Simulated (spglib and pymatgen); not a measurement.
**Sm3(GeRh)2 in Pbcm**

Space group Pbcm (No. 57); a = 5.627 Å, b = 7.958 Å, c = 13.378 Å, α = β = γ = 90.00°

```tsv
atom	site	symmetry	x	y	z
Sm	8e	1	0.1457	0.3937	0.0994
Sm	4d	..m	0.6352	0.2563	0.2500
Ge	4d	..m	0.1385	0.1089	0.2500
Ge	4c	2..	0.6541	0.2500	0.0000
Rh	8e	1	0.3769	0.0404	0.0919
```

**Question.** Decompose the zone-centre vibrations into irreducible representations and say which are IR or Raman active.

**Answer.** Point group mmm, 28 atoms in the primitive cell, 84 modes. Γ = 11Ag + 12B1g + 10B2g + 9B3g + 9Au + 10B1u + 12B2u + 11B3u. Acoustic: B1u + B2u + B3u. IR active: 9B1u + 11B2u + 10B3u. Raman active: 11Ag + 12B1g + 10B2g + 9B3g. Silent: 9Au. (Labels as in phonopy's character tables, standard setting.)

**Question.** Which tensor components does the point group allow?

**Answer.** 
- Point group: mmm
- Centre of inversion: yes
- Chiral (Sohncke) group: no
- Spontaneous polarisation: forbidden
- Dielectric tensor: 3 independent; non-zero ε11, ε22, ε33
- Piezoelectric tensor: all zero
- Elastic tensor: 9 independent; non-zero C11, C12, C13, C22, C23, C33, C44, C55, C66

(Cartesian frame: a along x, b in the xy plane; Voigt indices.)

The structure is the DFT-relaxed one (GGA, GGA+U or r2SCAN) of Materials Project entry mp-1208959. Analysis: spglib and pymatgen, 0.01 Å.
